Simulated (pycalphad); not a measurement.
Source of the numbers: pycalphad with the COST 507 light-alloy database (1999); pressure 1 atm. The data set is of 1999 and partly superseded. Diffusion is slow at the low end, where real alloys seldom reach equilibrium.

### Question
How does the equilibrium phase assembly of Mg-0.37Al-0.31Cu (at.%) change on cooling from 1050 K to 350 K?

### Answer
```json
[
 {"T (K)": "918.3", "phases above": "liquid", "phases below": "hcp + liquid"},
 {"T (K)": "786.7", "phases above": "hcp + liquid", "phases below": "hcp + LAVES_C15 + liquid"},
 {"T (K)": "781.0", "phases above": "hcp + LAVES_C15 + liquid", "phases below": "hcp + LAVES_C15"},
 {"T (K)": "552.9", "phases above": "hcp + LAVES_C15", "phases below": "hcp + LAVES_C15 + LAVES_C36"},
 {"T (K)": "529.0", "phases above": "hcp + LAVES_C15 + LAVES_C36", "phases below": "hcp + LAVES_C36"}
]
```
Changes were sought between steps of 20 K, so a narrower field can be missed.

Database names, with the compositions (at.%) that they take in these runs: LAVES_C15: Cu 40-44 Mg 33 Al 22-26; LAVES_C36: Cu 32-36 Al 31-35 Mg 33.
